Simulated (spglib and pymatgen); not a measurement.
Space group Pm-3m (No. 221); a = b = c = 3.723 Å, α = β = γ = 90.00°

```csv
atom,site,symmetry,x,y,z
Al,1a,m-3m,0.0000,0.0000,0.0000
Co,3c,4/mm.m,0.0000,0.5000,0.5000
C,1b,m-3m,0.5000,0.5000,0.5000
```

### Question
Generate every atomic position in the conventional cell.

### Answer
5 atoms, in fractional coordinates:

```
atom       x       y       z
----  ------  ------  ------
Al    0.0000  0.0000  0.0000
Co    0.0000  0.5000  0.5000
Co    0.5000  0.0000  0.5000
Co    0.5000  0.5000  0.0000
C     0.5000  0.5000  0.5000
```

The structure is the DFT-relaxed one (GGA, GGA+U or r2SCAN) of Materials Project entry mp-10037. By spglib and pymatgen, symprec 0.01 Å.
